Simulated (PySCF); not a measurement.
Gas-phase reaction: 2 SiH2ClNH2 + N2H2 → 4 NH2 + 2 Si + 2 HCl

Energies from PySCF, thermal terms from the rigid-rotor harmonic-oscillator model, ideal gas at 1 bar. † marks an energy on the PBE0/def2-TZVP geometry and frequencies; other levels use their own. CCSD(T) freezes the core. 6-31G* has spherical d functions here. Open shells (unrestricted): NH2 (multiplicity 2), Si (multiplicity 3); the rest are closed-shell singlets. Spin-orbit splitting is ignored; it lowers the true energy and changes the entropy of Si. B3LYP is the form with VWN-RPA correlation. SiH2ClNH2: computed as isolated molecules; such fragments, hydroxides, amides, oligomers or adducts are transient or little studied in the gas. CCSD(T) isn't extrapolated to the basis-set limit.

| level | ΔH°(298 K), kJ |
|---|---|
| B3LYP/6-31G* | ___ |
| CCSD(T)/def2-SVP† | ___ |
| CCSD(T)/def2-TZVPP† | ___ |
| HF/6-31G* | 1216 |
| PBE/def2-TZVP† | 1739 |
| PBE0/def2-QZVP† | 1700 |

Question: What belongs in the gaps?

Answer: 
- B3LYP/6-31G*, ΔH°(298 K), kJ: 1670
- CCSD(T)/def2-SVP†, ΔH°(298 K), kJ: 1608
- CCSD(T)/def2-TZVPP†, ΔH°(298 K), kJ: 1681
